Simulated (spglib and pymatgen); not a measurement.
```yaml
crystal:
  lattice:
    - [6.40034, 0.00000, 0.00000]
    - [0.00000, 6.40034, 0.00000]
    - [0.00000, 0.00000, 6.40034]
  atoms:
    - { symbol: Cu, position: [0.51016, 0.48984, 0.98984] }
    - { symbol: Cu, position: [0.98984, 0.51016, 0.48984] }
    - { symbol: Cu, position: [0.01016, 0.01016, 0.01016] }
    - { symbol: Cu, position: [0.48984, 0.98984, 0.51016] }
    - { symbol: Te, position: [0.87990, 0.12010, 0.62010] }
    - { symbol: Te, position: [0.62010, 0.87990, 0.12010] }
    - { symbol: Te, position: [0.37990, 0.37990, 0.37990] }
    - { symbol: Te, position: [0.12010, 0.62010, 0.87990] }
    - { symbol: Se, position: [0.11643, 0.88357, 0.38357] }
    - { symbol: Se, position: [0.38357, 0.11643, 0.88357] }
    - { symbol: Se, position: [0.61643, 0.61643, 0.61643] }
    - { symbol: Se, position: [0.88357, 0.38357, 0.11643] }
```

**Question.** Give the reciprocal lattice vectors (with 2π) and the volume of the Brillouin zone.

**Answer.** rows in 1/Å:
```
0.9817  0.0000  0.0000
0.0000  0.9817  0.0000
0.0000  0.0000  0.9817
```

Zone volume 0.9461 Å⁻³.

**Question.** Reduce the Γ-centred 6×6×6 Monkhorst–Pack mesh by symmetry and time reversal: how many points are left?

**Answer.** 24 of 216.

**Question.** Give a standard band path and its points in this reciprocal basis.

**Answer.** This is not unique; one that fits is the path of Hinuma et al. (seekpath, lattice type cP1): Γ–X, X–M, M–Γ, Γ–R, R–X, R–M, M–X_1.

| point | k1 | k2 | k3 |
|---|---|---|---|
| Γ | 0.0000 | 0.0000 | 0.0000 |
| X | 0.0000 | 0.5000 | 0.0000 |
| M | 0.5000 | 0.5000 | 0.0000 |
| R | 0.5000 | 0.5000 | 0.5000 |
| X_1 | 0.5000 | 0.0000 | 0.0000 |

Coordinates from mp-1225744 of the Materials Project (computed, not measured). By spglib and pymatgen, symprec 0.01 Å.
